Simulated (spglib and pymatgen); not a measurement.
CeNiSnH: orthorhombic, a = 7.2272 Å, b = 4.3731 Å, c = 8.3037 Å, α = 90.00°, β = 90.00°, γ = 90.00°.

Task: Compute d for (2 3 -2) and (232) and their interplanar angle.

Result: d(2 3 -2) = 1.285 Å, d(232) = 1.285 Å, angle between normals 36.1°; both lie in the zone [3 -2 0].

Task: Give the spacings of the planes (3 0 -2) and (233) and the angle between them.

Result: d(3 0 -2) = 2.084 Å, d(233) = 1.215 Å, angle between normals 86.0°; both lie in the zone [6 -13 9].

Task: Give the spacings of the planes (-2 3 3) and (203) and the angle between them.

Result: d(-2 3 3) = 1.215 Å, d(203) = 2.197 Å, angle between normals 81.7°; both lie in the zone [3 4 -2].

Coordinates from mp-643790 of the Materials Project (computed, not measured). (spglib and pymatgen; tolerance 0.01 Å.)
